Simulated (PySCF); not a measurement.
**Computed properties of BeF, SMILES [Be+][F], charge +1**

BeF, SMILES [F][Be+], charge +1. Geometry optimised at PBE0-D3(BJ)/def2-TZVPD. The spin state was assumed, not searched. The values are those of a single conformer. All values are computed for the isolated molecule unless a solvent is named; none is compared with measurement here.

**Structure.** The optimised structure has C∞v symmetry. All 1 harmonic modes at PBE0-D3(BJ)/def2-TZVPD (PySCF) are real, so it is a minimum.

**Vibrations.** The strongest infrared lines (harmonic, unscaled, degenerate partners summed) lie at 1431 cm⁻¹ (260 km/mol, Be 68 %, F 32 %). The softest mode is at 1431 cm⁻¹ and the zero-point energy is 2.0 kcal/mol.

**Electronic structure.** M06-2X/def2-TZVPD (PySCF) places the frontier levels at -21.41 and -11.01 eV, a gap of 10.40 eV and a mean polarisability of 6.8 bohr³. PBE/def2-TZVPD (PySCF) at the same geometry gives -17.46 and -12.06 eV, so its gap is 5.00 eV narrower. An orbital gap is neither the optical nor the fundamental gap.

**Excitations.** TDA-ωB97X/def2-TZVPD (PySCF) has S1 at 7.08 eV (175 nm, f = 0.059, bright); the most intense of the 10 singlets computed lies at 12.81 eV (f = 0.28). Strengths of degenerate partners are summed. TDA-PBE/def2-TZVPD (PySCF) puts S1 at 5.37 eV. No vertical singlet excitation falls in the visible range (under 3.1 eV).

**NMR.** GIAO shifts at HF/pcSseg-2 (PySCF) (non-relativistic, atoms alike by connectivity averaged): ¹⁹F at -87.5 ppm against CFCl3.
